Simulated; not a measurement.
Output of an unnamed-code run (abridged):

```
WARN basis.ecutwfc = 420 eV, the default
WARN dft: RAYON_NUM_THREADS=1 ignored (pool sized by the plan → 1); use --threads N
Pseudopotentials: kind: paw
Pseudopotential: Mn, paw, valence charge 15
Pseudopotential: Ge, paw, valence charge 14
Pseudopotential: Ir, paw, valence charge 17
Crystal: 12 atoms, lattice volume = 182.634 Å³
Basis set: ecut = 420 eV, 3577 PW (Γ), exchange–correlation on 90×54×100 points (8 copies of the dense FFT grid, shifted against one another)
Bands: 120, of which v1, the nominal top of the filled ones, is band 92 counted from 1 (91 counted from 0)
Symmetry: 8 space group operations
Space group: Pnma (ITA 62), of the structure as read, at distance tolerance 5.7e-5 Å
Magnetic group: BNS 62.441 (UNI 539), of the structure as read, at distance tolerance 5.7e-5 Å
k-points: 12 of 72
PAW frozen core: Mn, regenerated for the run's functional, and the local potential with it
PAW frozen core: Ge, regenerated for the run's functional, and the local potential with it
PAW frozen core: Ir, regenerated for the run's functional, and the local potential with it
Initial density: superposition of atomic densities (chi_scale 0.1, normalization cell)
Starting moments: Σ|m| = 16 μB on 4 of 12 sites
Initial wavefunctions: pseudopotential atomic-orbital guess
Eigensolver: davidson
Functional: x = pbesol(κ = 0.804, μ = 0.12345679012345678), c = pbesol(β = 0.046)
SCF iter   1: F=—  HF=-79687.398215 eV  |F-HF|=—  |Δ(HF+E_count)|=         —  Δρ=2.70e-2 (↑2.70e-2 ↓2.16e-2)  dr2=5.93e0  dr2_m=1.32e-1  M=15.008 μB ∫|m|=15.923 μB  β_m=0.30  ethr=3.10e-3  ⟨swp⟩=4.9  Hψ=8597  notcnv=0  defer=96
Mixer restart at iter 1: flushing history
all-band conjugate gradients solve this SCF's bands
preconditioner: auto → Kerker (q_TF=auto, 2.732 Å⁻¹)
spin=Collinear: Kerker preconditioning applied to the charge; magnetization (m = ρ↑ − ρ↓) channel mixes plain (no charge-response kernel on spin).
SCF iter   2: F=—  HF=-79686.211088 eV  |F-HF|=—  |Δ(HF+E_count)|=    1.19e0  Δρ=1.55e-2 (↑1.55e-2 ↓1.55e-2)  dr2=1.48e0  dr2_m=8.71e-2  M=15.188 μB ∫|m|=16.183 μB  β_m=0.40  ethr=3.10e-3  ⟨swp⟩=2.0  Hψ=3578  notcnv=0  defer=386
   [... lines left out ...]
SCF iter  12: F=—  HF=-79687.176949 eV  |F-HF|=—  |Δ(HF+E_count)|=   1.24e-5  S|Δr|=    0.00e0  Δρ=1.02e-4 (↑1.02e-4 ↓6.02e-5)  dr2=4.39e-5  dr2_m=1.87e-6  M=14.833 μB ∫|m|=16.082 μB  β_m=0.63  ethr=2.69e-8  ⟨swp⟩=2.0  Hψ=4393  notcnv=0  defer=375
SCF iter  13: F=—  HF=-79687.176945 eV  |F-HF|=—  |Δ(HF+E_count)|=   3.96e-6  S|Δr|=    0.00e0  Δρ=4.61e-5 (↑4.61e-5 ↓1.72e-5)  dr2=5.18e-6  dr2_m=5.59e-7  M=14.834 μB ∫|m|=16.083 μB  β_m=0.67  ethr=2.38e-8  ⟨swp⟩=1.4  Hψ=2559  notcnv=0  defer=375
SCF iter  14: F=—  HF=-79687.176945 eV  |F-HF|=—  |Δ(HF+E_count)|=   7.79e-7  S|Δr|=    0.00e0  Δρ=8.42e-6 (↑8.42e-6 ↓3.24e-6)  dr2=1.73e-7  dr2_m=2.60e-8  M=14.834 μB ∫|m|=16.083 μB  β_m=0.79  ethr=2.81e-9  ⟨swp⟩=2.3  Hψ=3416  notcnv=0  defer=375
SCF iter  15: F=-79687.176944 eV  HF=-79687.176944 eV  |F-HF|=2.86e-8  |Δ(HF+E_count)|=   3.09e-8  S|Δr|=    0.00e0  Δρ=1.55e-6 (↑1.51e-6 ↓1.55e-6)  dr2=2.36e-8  dr2_m=1.64e-10  M=14.834 μB ∫|m|=16.084 μB  ethr=5.43e-11  ⟨swp⟩=8.1  Hψ=11090  notcnv=0
SCF 1 converged in 15 iterations: F = -79687.176944 eV  dr2 = 2.36e-8
Stability not checked (fill_not_monotonic)
SCF converged after 15 iterations
Magnetization: 14.8342 μB (99.4171 up, 84.5829 down)
Absolute magnetization: 16.0934 μB (∫|ρ↑−ρ↓|, with the PAW one-centre terms)
Spin contamination: 0.7995 ħ² per cell (⟨S²⟩ above its minimum at these occupations)
Per-site moments (μB) at R_I (Å): [(3.5518630244476634, 1.1122240943116697), (3.551863024447661, 1.11222409431167), (3.5518630244476603, 1.1122240943116695), (3.551863024447662, 1.1122240943116697), (-0.05068923340194971, 1.0039995634326322), [...]
Free energy (F): -79687.176944 eV
Harris-Foulkes:  -79687.176944 eV  (|F-HF|=2.86e-8)
Internal energy: -79687.169335 eV  (E = F + TS)
E sigma→0 (E₀):  -79687.174408 eV
Entropy (-TS):   -0.007610 eV (-0.634 meV/atom)
Fermi energy:    17.136552 eV
Step filling:    the computed levels leave a gap of 0.0098 eV = 0.1 smearing widths
--- Per-component energies (eV) ---
  E_band       = -1826.160582
  E_kinetic    = 4155.265651
  E_local      = -20767.803579  (includes V_loc(G=0)·N_el)
  E_nonlocal   = 2990.840264
  E_hartree    = 8625.745394
  E_xc         = -1812.912889
  E_vxc        = -2032.347029  (∫ρ·V_xc dr)
  E_paw        = -49379.374573  (= ΣΔE_a)
  E_vpaw       = -3423.603704  (= ΣTr[D̂ρ^β])
  E_aug_tail   = 0.001639  (compensation charges beyond the density's cutoff)
  E_ewald      = -23504.342726
  E_core_change = 5.411485  (= ΣΔE_core)
  E_smearing   = -0.007610  (= −TS)
  E_closure    = 0.000000  (closes the sum)
  Σ components = -79687.176944   (vs F -79687.176944, Δ=0.00e0)
--- Forces (eV/Å), atoms counted from 1 ---
  atom   1  Mn     0.10366062     0.00000000     0.05883328
  atom   2  Mn    -0.10366062     0.00000000    -0.05883328
   [... lines left out ...]
  max |Σ_I F_I| component: 3.47e-17 eV/Å
--- Stress (GPa, compression-positive) ---
       -7.799428       0.000000       0.000000
        0.000000      -8.072867       0.000000
        0.000000       0.000000      -7.824397
  P = ⅓ Tr σ = -7.8989 GPa (-78.989 kbar)
  The stress holds the Pulay correction. Without it, at fixed plane waves, as pw.x and ABINIT print it: P = -7.9532 GPa
--- Band table (eV; the first three rows and the last of 24) ---
  k-point 0 ↑: bands = ["-74.9488", "-74.9488", "-74.9432", "-74.9432", "-63.7603", "-63.7599", "-63.7590", "-63.7585", "-32.6674", "-32.6668", "-32.6526", "-32.6493", "-32.6483", "-32.6474", "-32.6461", "-32.6452", "-32.5982", "-32.5971", [...]
  k-point 1 ↑: bands = ["-74.9488", "-74.9488", "-74.9432", "-74.9432", "-63.7601", "-63.7601", "-63.7587", "-63.7587", "-32.6671", "-32.6671", "-32.6512", "-32.6512", "-32.6472", "-32.6472", "-32.6460", "-32.6460", "-32.5987", "-32.5987", [...]
  k-point 2 ↑: bands = ["-74.9480", "-74.9480", "-74.9439", "-74.9439", "-63.7602", "-63.7599", "-63.7589", "-63.7586", "-32.6679", "-32.6674", "-32.6527", "-32.6503", "-32.6490", "-32.6477", "-32.6471", "-32.6460", "-32.5967", "-32.5966", [...]
  k-point 11 ↓: bands = ["-74.8471", "-74.8471", "-74.8456", "-74.8456", "-59.9277", "-59.9277", "-59.9271", "-59.9271", "-31.7868", "-31.7868", "-31.7852", "-31.7852", "-31.7633", "-31.7633", "-31.7531", "-31.7531", "-31.6657", "-31.6657", [...]
```

The structure:

```
CELL_PARAMETERS angstrom
      6.15674     0.00000     0.00000
      0.00000     3.97856     0.00000
      0.00000     0.00000     7.45599
ATOMIC_POSITIONS crystal
  Mn 0.53142 0.25000 0.18559
  Mn 0.46858 0.75000 0.81441
  Mn 0.96858 0.75000 0.68559
  Mn 0.03142 0.25000 0.31441
  Ge 0.76211 0.25000 0.87820
  Ge 0.23789 0.75000 0.12180
  Ge 0.73789 0.75000 0.37820
  Ge 0.26211 0.25000 0.62180
  Ir 0.66434 0.25000 0.56190
  Ir 0.33566 0.75000 0.43810
  Ir 0.83566 0.75000 0.06190
  Ir 0.16434 0.25000 0.93810
```
Moments meant for the start (each program seeds them in its own way; μB, in the order of the atoms Mn Mn Mn Mn Ge Ge Ge Ge Ir Ir Ir Ir): 4.0 4.0 4.0 4.0 0.0 0.0 0.0 0.0 0.0 0.0 0.0 0.0.

Reconstruct the input of this run.

Other spellings and defaults could give the same log, and not every line can be read from it. The input that was run (DFT, PBEsol, plane waves, default PAW files made with PBE):

Input for the unnamed code:
```yaml
# MnGeIr
crystal:
  lattice:
    - [6.156740, 0.000000, 0.000000]
    - [0.000000, 3.978560, 0.000000]
    - [0.000000, 0.000000, 7.455990]
  atoms:
    - { symbol: Mn, position: [0.531420, 0.250000, 0.185590], spin: 4.0 }
    - { symbol: Mn, position: [0.468580, 0.750000, 0.814410], spin: 4.0 }
    - { symbol: Mn, position: [0.968580, 0.750000, 0.685590], spin: 4.0 }
    - { symbol: Mn, position: [0.031420, 0.250000, 0.314410], spin: 4.0 }
    - { symbol: Ge, position: [0.762110, 0.250000, 0.878200] }
    - { symbol: Ge, position: [0.237890, 0.750000, 0.121800] }
    - { symbol: Ge, position: [0.737890, 0.750000, 0.378200] }
    - { symbol: Ge, position: [0.262110, 0.250000, 0.621800] }
    - { symbol: Ir, position: [0.664340, 0.250000, 0.561900] }
    - { symbol: Ir, position: [0.335660, 0.750000, 0.438100] }
    - { symbol: Ir, position: [0.835660, 0.750000, 0.061900] }
    - { symbol: Ir, position: [0.164340, 0.250000, 0.938100] }
kpoints:
  mp_grid:
    grid: [4, 6, 3]
    shift: [0.5, 0.5, 0.5]
hamiltonian:
  xc: pbesol
  pseudopotentials:
    kind: paw
magnetization:
  spin_polarized: true
scf:
  occupations:
    method: cold
    width: 0.1
output:
  forces: true
  eigenvalues: true
  stress: true
```

The starting cell comes from a database of computed structures (which also holds hypothetical and non-ambient phases and stackings), without a prior relaxation at this level. Spin-orbit coupling is off. The magnetic order is the one reached from the typed start; others were not searched systematically. With a pressure of about -8 GPa the cell is away from its equilibrium volume at this level. The unnamed code's pressure includes its estimate of the finite-basis (Pulay) stress.

The unnamed code is an electronic-structure program.
